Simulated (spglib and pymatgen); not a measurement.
Space group P4/mcc (No. 124); a = b = 6.222 Å, c = 5.597 Å, α = β = γ = 90.00°

| atom | site | symmetry | x | y | z |
|---|---|---|---|---|---|
| Hf | 8m | m.. | 0.3254 | 0.1622 | 0.0000 |
| Fe | 2a | 422 | 0.0000 | 0.0000 | 0.2500 |
| P | 2c | 422 | 0.5000 | 0.5000 | 0.2500 |

Decompose the zone-centre vibrations into irreducible representations and say which are IR or Raman active.

Point group 4/mmm, 12 atoms in the primitive cell, 36 modes. Γ = 2A1g + 4A2g + 2B1g + 2B2g + 4Eg + A1u + 3A2u + B1u + B2u + 6Eu. Acoustic: A2u + Eu. IR active: 2A2u + 5Eu. Raman active: 2A1g + 2B1g + 2B2g + 4Eg. Silent: 4A2g + A1u + B1u + B2u. (Labels as in phonopy's character tables, standard setting.)

Coordinates from mp-1102664 of the Materials Project (computed, not measured). (spglib and pymatgen; tolerance 0.01 Å.)
